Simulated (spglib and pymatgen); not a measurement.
# GeF₂ in P2₁2₁2₁

Space group P2₁2₁2₁ (No. 19); a = 4.6916 Å, b = 5.0021 Å, c = 8.0702 Å, α = β = γ = 90.00°

```json
[
 {"atom": "Ge", "site": "4a", "symmetry": "1", "x": "0.2420", "y": "0.0121", "z": "0.1242"},
 {"atom": "F", "site": "4a", "symmetry": "1", "x": "0.1003", "y": "0.2530", "z": "0.2819"},
 {"atom": "F", "site": "4a", "symmetry": "1", "x": "0.4648", "y": "0.3833", "z": "0.0283"}
]
```

Task: How many optical modes are there at Γ, of which symmetry, and which show in IR and Raman spectra?

Result: Point group 222, 12 atoms in the primitive cell, 36 modes. Γ = 9A + 9B1 + 9B2 + 9B3. Acoustic: B1 + B2 + B3. IR active: 8B1 + 8B2 + 8B3. Raman active: 9A + 8B1 + 8B2 + 8B3. Silent: none. (Labels as in phonopy's character tables, standard setting.)

The structure is the DFT-relaxed one (GGA, GGA+U or r2SCAN) of Materials Project entry mp-7595. (spglib and pymatgen; tolerance 0.01 Å.)
